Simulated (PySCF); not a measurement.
Gas-phase reaction: CH₂CF₂ + 2 C₄H₆ (butadiene) ⇌ 2 C₂HF + 2 C₃H₆ (propylene)

Energies from PySCF, thermal terms from the rigid-rotor harmonic-oscillator model, ideal gas at 1 bar. † marks an energy on the PBE0/def2-TZVP geometry and frequencies; other levels use their own. 6-31G* has spherical d functions here. All species are closed-shell singlets. B3LYP is the form with VWN-RPA correlation. The harmonic model lacks anharmonicity and excited electronic states, which grow with temperature; levels with a mode under 35 cm⁻¹ are left out. Internal rotation in C₄H₆ (butadiene), C₃H₆ (propylene) is treated as a harmonic vibration of one conformer, which makes the entropy rough.

ΔH° and ΔS° at 298 K: B3LYP/6-31G* 395 kJ, 172 J/K; B3LYP/def2-TZVP† 379 kJ, 169 J/K; HF/6-31G* 382 kJ, 166 J/K.

Problem. With the heat capacities included, give log10 K (1 bar) at 800, 1000, 1200, 1600, 2000 K from B3LYP/6-31G*, B3LYP/def2-TZVP†, HF/6-31G*.

Solution. 
```tsv
T (K)	B3LYP/6-31G*	B3LYP/def2-TZVP†	HF/6-31G*
800	-16.6	-15.7	-16.1
1000	-11.4	-10.7	-11.1
1200	-8.0	-7.4	-7.7
1600	-3.7	-3.3	-3.6
2000	-1.1	-0.8	-1.1
```
